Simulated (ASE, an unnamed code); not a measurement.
# Localised basis functions on Ge(111) slab, H on both faces (90 atoms), part 2 of 2

Aim: test how closely localised support functions follow the reference on Ge(111) slab, H on both faces (90 atoms), and at what cost. A setting counts as converged where the r.m.s. difference of forces stays under 1 % of the r.m.s. force.

unnamed code; Kohn-Sham DFT, PBE, PAW (set soft_2), plane waves.

The cell: 72 Ge and 18 H. Beside vacuum, support functions can miss their usual error bounds without a warning. Only the Γ point is sampled, in a cell whose shortest periodic width is 10 Å.

So far: The starting structure; Plane-wave single point.

### 3. Structure statistics

These statistics describe the geometry on which the runs were made.

Normalised to the volume that the atoms fill. Pair distribution functions g(r), in bins of 0.1 Å:

```csv
r (Å),total,Ge-Ge,Ge-H,H-H
1.35,0.00,0.00,0.00,0.00
1.45,0.18,0.00,0.55,0.00
1.55,2.76,0.00,8.62,0.00
1.65,0.00,0.00,0.00,0.00
1.75,0.00,0.00,0.00,0.00
1.85,0.00,0.00,0.00,0.00
1.95,0.00,0.00,0.00,0.00
2.05,0.00,0.00,0.00,0.00
2.15,0.00,0.00,0.00,0.00
2.25,0.00,0.00,0.00,0.00
2.35,0.14,0.21,0.00,0.00
2.45,8.43,13.20,0.00,0.00
2.55,0.12,0.19,0.00,0.00
2.65,0.00,0.00,0.00,0.00
2.75,0.00,0.00,0.00,0.00
2.85,0.00,0.00,0.00,0.00
2.95,0.00,0.00,0.00,0.00
3.05,0.00,0.00,0.00,0.00
3.15,0.00,0.00,0.00,0.00
3.25,0.94,0.00,2.92,0.00
3.35,0.98,0.00,3.05,0.00
3.45,0.00,0.00,0.00,0.00
3.55,0.00,0.00,0.00,0.00
3.65,0.00,0.00,0.00,0.00
3.75,0.00,0.00,0.00,0.00
3.85,0.00,0.00,0.00,0.00
3.95,5.06,6.88,0.00,16.50
4.05,5.35,7.36,0.00,16.10
4.15,0.00,0.00,0.00,0.00
4.25,1.71,0.00,5.35,0.00
4.35,0.56,0.00,1.74,0.00
4.45,0.00,0.00,0.00,0.00
4.55,0.02,0.03,0.00,0.00
4.65,3.96,6.19,0.00,0.00
4.75,2.18,3.40,0.00,0.00
4.85,0.00,0.00,0.00,0.00
4.95,0.00,0.00,0.00,0.00
5.05,0.00,0.00,0.00,0.00
5.15,0.52,0.00,1.62,0.00
5.25,0.35,0.00,1.10,0.00
5.35,0.64,0.00,1.99,0.00
5.45,0.00,0.00,0.00,0.00
5.55,0.05,0.08,0.00,0.00
5.65,1.81,2.83,0.00,0.00
```

Bonds by pair of elements; cutoffs follow the first minimum of g(r), held within bounds set by covalent radii, and pairs that aren't listed don't count as bonded:

```csv
pair A-B,cutoff (Å),bonds,mean length (Å),spread (Å),shortest (Å),B about A,A about B
Ge-Ge,2.88,135,2.45,0.025,2.40,3.75,3.75
Ge-H,1.89,18,1.54,0.021,1.50,0.25,1
```

How many atoms have how many bonded neighbours:

```csv
element,mean,1,4
Ge,4,0,72
H,1,18,0
```

Bond angles (no mean is given where the spread exceeds 20°):

```csv
angle,count,mean (°),spread (°)
Ge-Ge-Ge,378,109,1
Ge-Ge-H,54,110,1.3
```

For some of the pairs, g(r) has its first main peak near 2.45 Å (Ge-Ge), 1.54 Å (Ge-H) and 4.00 Å (H-H). Counting bonds as in the table, all Ge atoms have 4 and all H atoms have 1 bonded neighbour. The Ge-Ge-Ge angle averages 109° with a spread of 1.0°.

A closer look about Ge66, which bears the longest force: 14 atoms, nearest first, numbered in the order of the input, with positions taken from that point.

```csv
atom,x,y,z,distance (Å),bonds,Löwdin charge (e),Fx,Fy,Fz (eV/Å)
Ge66,0.00,0.00,0.00,0.00,4,0.09,-0.23,-0.05,1.29
H89,-0.03,0.00,-1.49,1.49,1,-0.02,0.04,0.05,-0.95
Ge17,1.97,-1.16,0.86,2.44,4,0.02,0.22,0.05,-0.37
Ge49,0.01,2.29,0.91,2.47,4,0.02,-0.17,0.03,-0.85
Ge1,-2.01,-1.18,0.81,2.47,4,0.02,0.29,0.10,0.16
Ge10,1.99,3.44,0.02,3.98,4,0.09,-0.17,0.41,0.40
Ge26,3.98,0.01,0.04,3.98,4,0.08,-0.07,-0.19,0.12
Ge50,-3.98,0.00,0.04,3.98,4,0.08,-0.46,-0.09,0.65
Ge42,1.99,-3.48,0.04,4.01,4,0.09,-0.34,0.06,0.58
Ge58,-1.98,3.48,0.04,4.01,4,0.08,-0.16,-0.28,0.38
Ge52,-0.01,2.29,3.31,4.03,4,0.02,0.15,0.01,0.36
Ge20,2.00,-1.15,3.31,4.03,4,0.02,0.20,-0.28,-0.19
Ge4,-1.99,-1.18,3.31,4.04,4,0.01,-0.39,0.26,-0.28
Ge18,-2.04,-3.50,0.05,4.05,4,0.09,0.32,0.25,0.01
```

The column of bonds counts only the pairs Ge-Ge within 2.88 Å, Ge-H within 1.89 Å; other neighbours, such as metal atoms beside each other in a compound, aren't counted, and periodic images can show an atom twice.

### 4. Support functions medium

With localised support functions most steps grow linearly with size, though the diagonalisation grows faster unless the density matrix is cut; this run measures error and cost at this size.

This step: Kohn-Sham DFT, PBE, PAW (set soft_2), localised support functions (medium) (unnamed code).

File input.yaml:

```yaml
crystal:
  lattice:
    - [12.00243, 0.0, 0.0]
    - [-6.00122, 10.39441, 0.0]
    - [0.0, 0.0, 25.67661]
  atoms:
    [... the 90 atom lines of step 2 ...]
kpoints:
  mp_grid: { grid: [1, 1, 1] }
hamiltonian:
  xc: pbe
scf:
  occupations: { method: fixed }
  eigensolver: { kind: { support_functions: { accuracy: medium } } }
  mixing: { beta: 0.2 }
  max_iter: 150
output:
  forces: true
  eigenvalues: true
```

Command:

```sh
dft run input.yaml --threads 8 --pin off --max-ram 15872MiB --backend cpu --events-out ev --progress --plain --runs-dir out
```

Numbers of over 12 decimals in the logs are rounded to 6 here.

The log of the run:

```text
Warning: scf.eigensolver.kind.support_functions: disabling space-group detection — the functions' gradient is summed over unrotated k-points, so no spatial operation reduces the k-mesh or symmetrises the density; time reversal is kept, so that k and −k are solved as one point where they differ and the mesh holds both, and exact exchange and, on two spinor components, a DFT+U term hold to it where the run has them: [...]
settings of this run that can trade accuracy for cost: scf.eigensolver.kind.support_functions [...]
[...]
Crystal: 90 atoms, lattice volume = 3203.367 Å³
Basis set: ecut = 420 eV, 62623 PW (Γ), exchange–correlation on 162×162×360 points (8 copies of the dense FFT grid, shifted against one another)
Bands: 616, of which v1, the nominal top of the filled ones, is band 513 counted from 1 (512 counted from 0)
Symmetry: 1 space group operations
k-points: 1
[...]
SCF iter   1: F=—  HF=-309493.527716 eV  |F-HF|=—  |Δ(HF+E_count)|=         —  Δρ=2.89e-2  dr2=2.09e1  ethr=1.00e-1
[...]
SCF iter  15: F=—  HF=-309505.358688 eV  |F-HF|=—  |Δ(HF+E_count)|=   2.51e-6  Δρ=4.15e-6  dr2=4.11e-7  ethr=2.12e-10  κ⁻¹=5.1e-6(r=7)
SCF iter  16: F=-309505.358687 eV  HF=-309505.358687 eV  |F-HF|=2.65e-7  |Δ(HF+E_count)|=   1.02e-6  Δρ=1.49e-6  dr2=8.71e-8  ethr=4.01e-11
SCF 1 converged in 16 iterations: F = -309505.365938 eV  dr2 = 8.71e-8
[...]
SCF converged after 16 iterations
Stability not checked: this state was not tested for a lower state beside it, because the mixer in use, unlike msr1, does not test its closes by its own steps (another_mixer; see scf.mixing.algorithm and scf.lower_state_search)
Free energy (F): -309505.365938 eV
[...]
Internal energy: -309505.365938 eV  (E = F + TS)
E sigma→0 (E₀):  -309505.365938 eV
Fermi energy:    2.409795 eV
[...]
Σ components = -309505.365938   (vs F -309505.365938, Δ=0.00e0)
--- Forces (eV/Å), atoms counted from 1 ---
  atom   1  Ge     0.29290511     0.10472862     0.16239543
  atom   2  Ge    -0.49336553    -0.12676792     0.21149013
  atom   3  Ge     0.26821431     0.06924847    -0.23970270
  atom   4  Ge    -0.38599941     0.26372516    -0.28223379
[...]
atom  90  H     -0.04017872     0.01115118     0.25119546
  max |Σ_I F_I| component: 4.66e-3 eV/Å
--- Band table (eV) ---
[...]
```

Wall time 1.7 min (8 threads of Arm Neoverse V2, shared host); peak memory 5.5 GiB.

The program notes that the band table was not solved further than the SCF left it and it switched symmetry off.

Keys that differ from the reference: support_functions.accuracy = "medium", scf.max_iter = 150 and scf.mixing.beta = 0.2.

Forces differ from the reference by 1.2 meV/Å r.m.s., 0.38 % of their size, within a tolerance of 1 %; the energy by -1.6 meV/atom. It took 1.7 min and 16 cycles; the reference's time can't be set against it, since the two runs asked for unlike analyses.

### 5. What each setting buys

Each row is set against the plane-wave reference (Kohn-Sham DFT, PBE, PAW (set soft_2), plane waves; r.m.s. force component 0.304 eV/Å). Energies are set beside the reference only for runs with its functional, potentials and electron count. Times are for 8 threads of Arm Neoverse V2, shared host. The reference's time includes the DOS and grids, which some other runs skip.

```csv
run,"Δ force, r.m.s. (meV/Å)",share of r.m.s. force (%),Δ energy (meV/atom),Δ gap (eV),cycles,time,host memory (GiB)
reference,-,-,-,-,11,43 s,4.8
support functions medium,1.16,0.382,-1.56,-1.0e-4,16,1.7 min,5.5
```

### 6. What came out

| Quantity | Value |
| --- | --- |
| free energy per atom | -3438.9469 eV/atom |
| r.m.s. force component | 0.3044 eV/Å |
| gap (highest filled to lowest empty level) | 0.3582 eV |
| potential in mid-vacuum, over the Fermi level | 4.133 eV |
| wall time of the 2 DFT runs | 2.4 min |

Against plane waves at 420 eV, the forces differ by 1.2 meV/Å (0.38 %) with support functions medium. At 90 atoms the run with support functions medium takes roughly 2.4 times the time of plane waves (whose run also made extra analyses, so the like-for-like ratio is larger), in 16 SCF cycles against 11. Differences between support functions and plane waves include what basis error the plane-wave run still has.

Filled and empty levels are parted by 0.358 eV at Γ alone; the mesh holds the band edges only if they fold onto it, so the gap at this level can be narrower or closed, and states at the surface or the caps may set it. The potential stands 4.13 eV above the highest filled level over the upper face and 4.14 eV under the lower one, a reading of the ionisation potential at this level on the run's k-points. Counting bonds as in the table, all Ge atoms have 4 and all H atoms have 1 bonded neighbour.

**Limits.** The geometry was built by rule, was displaced at random and isn't relaxed at this level: its force components are 0.30 eV/Å r.m.s.

[Logs are printed without paths, hosts, clocks, repeated set-up lines and the standing remarks that a program may print on its own settings, such as how far it seeks lower states.]

[Hosts, paths, dates, database ids (printed as entryN), source tags and the programs' standing remarks are cut or masked in the printed files.]
